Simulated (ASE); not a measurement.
Pair distribution function (Al-N) of AlN (zinc blende; a metastable form), cell Al32N32, begun in the crystal structure [in the run: it stayed crystalline; mean temperature 309 K (target 300 K); density 3.18 g/cm³], from MD at 309 K. All values below come from the machine-learned potential CHGNet 0.3.0 in ASE. Volume per atom 10.69 Å³, mean pressure 0.1 GPa. 

```
r (Å) | g(r)
     1.14 |  0.00
     1.18 |  0.00
     1.22 |  0.00
     1.26 |  0.00
     1.30 |  0.00
     1.34 |  0.00
     1.38 |  0.00
     1.42 |  0.00
     1.46 |  0.00
     1.50 |  0.00
     1.54 |  0.00
     1.58 |  0.00
     1.62 |  0.00
     1.66 |  0.00
     1.70 |  0.00
     1.74 |  0.02
     1.78 | ## 0.70
     1.82 | ######### 4.03
     1.86 | ###################### 10.0
     1.90 | ############################## 13.6
     1.94 | ######################## 10.8
     1.98 | ############ 5.27
     2.02 | #### 1.83
     2.06 | # 0.35
     2.10 |  0.06
     2.14 |  0.01
     2.18 |  0.00
     2.22 |  0.00
     2.26 |  0.00
     2.30 |  0.00
     2.34 |  0.00
     2.38 |  0.00
     2.42 |  0.00
     2.46 |  0.00
     2.50 |  0.00
     2.54 |  0.00
     2.58 |  0.00
     2.62 |  0.00
     2.66 |  0.00
     2.70 |  0.00
     2.74 |  0.00
     2.78 |  0.00
     2.82 |  0.00
     2.86 |  0.00
     2.90 |  0.00
     2.94 |  0.00
     2.98 |  0.00
     3.02 |  0.00
     3.06 |  0.00
     3.10 |  0.00
     3.14 |  0.00
     3.18 |  0.00
     3.22 |  0.00
     3.26 |  0.00
     3.30 |  0.00
     3.34 |  0.01
     3.38 |  0.03
     3.42 |  0.14
     3.46 | # 0.47
     3.50 | ### 1.30
     3.54 | ###### 2.95
     3.58 | ########### 5.17
     3.62 | ############### 7.01
     3.66 | ################ 7.35
     3.70 | ############## 6.36
     3.74 | ######### 4.12
     3.78 | ##### 2.18
     3.82 | ## 0.83
     3.86 | # 0.25
     3.90 |  0.07
     3.94 |  0.01
     3.98 |  0.00
     4.02 |  0.00
     4.06 |  0.00
     4.10 |  0.00
     4.14 |  0.00
     4.18 |  0.00
     4.22 |  0.00
     4.26 |  0.00
     4.30 |  0.00
     4.34 |  0.00
     4.38 |  0.00
```

**Question.** From the above, determine where the first shell ends and the number of neighbours in it.

**Answer.** g is nil from 2.2 to 3.3 Å, so any cut there serves; 4.0 N round each Al and 4.0 Al round each N in the shell, from n = 4πρ∫r²g(r)dr.
